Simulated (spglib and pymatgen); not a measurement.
**HfCoSn in P-62c**

Space group P-62c (No. 190); a = b = 7.0559 Å, c = 7.1033 Å, α = β = 90.00°, γ = 120.00°

```tsv
atom	site	symmetry	x	y	z
Hf	6h	m..	0.0074	0.4006	0.2500
Co	4f	3..	0.6667	0.3333	0.0357
Co	2b	-6..	0.0000	0.0000	0.2500
Sn	6g	.2.	0.2679	0.2679	0.0000
```

### Question
What layers does a cut along (001) meet, and what is the surface unit cell?

### Answer
Surface mesh 7.056 Å × 7.056 Å, angle 120.0°, area 43.12 Å². The stacking repeats (up to a lateral shift) every 7.103 Å. Layers (atoms within 0.1 Å grouped), per mesh:

```json
[
 {"layer": "1", "height (Å)": "0.00", "atoms": "Co", "gap to next (Å)": "0.25"},
 {"layer": "2", "height (Å)": "0.25", "atoms": "Sn3", "gap to next (Å)": "0.25"},
 {"layer": "3", "height (Å)": "0.51", "atoms": "Co", "gap to next (Å)": "1.52"},
 {"layer": "4", "height (Å)": "2.03", "atoms": "Co Hf3", "gap to next (Å)": "1.52"},
 {"layer": "5", "height (Å)": "3.55", "atoms": "Co", "gap to next (Å)": "0.25"},
 {"layer": "6", "height (Å)": "3.81", "atoms": "Sn3", "gap to next (Å)": "0.25"},
 {"layer": "7", "height (Å)": "4.06", "atoms": "Co", "gap to next (Å)": "1.52"},
 {"layer": "8", "height (Å)": "5.58", "atoms": "Co Hf3", "gap to next (Å)": "1.52"}
]
```

Coordinates from mp-22315 of the Materials Project (computed, not measured). Analysis: spglib and pymatgen, 0.01 Å.
